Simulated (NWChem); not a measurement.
```json
[
 {"": "A", "SMILES": "[OH][Ti]([Cl])([OH])[OH]", "formula": "TiH3O3Cl", "geometry optimised at": "PBE0/def2-SVP"},
 {"": "B", "SMILES": "FB[AsH2]", "formula": "BAsH3F", "geometry optimised at": "PBE0/def2-SVP"},
 {"": "C", "SMILES": "[OH][Al]([OH])[SeH]", "formula": "AlH3SeO2", "geometry optimised at": "PBE0/def2-SVP"},
 {"": "D", "SMILES": "O=CCO[SiH3]", "formula": "C2H6O2Si", "geometry optimised at": "PBE0/def2-SVP"}
]
```

Task: Rank by dipole moment, lowest first, as NWChem gives it at B3LYP/cc-pVTZ. Flexible species stand in one conformer each, which need not be the lowest.

Result: B (0.64 D), C (1.16 D), D (3.22 D), A (3.59 D)
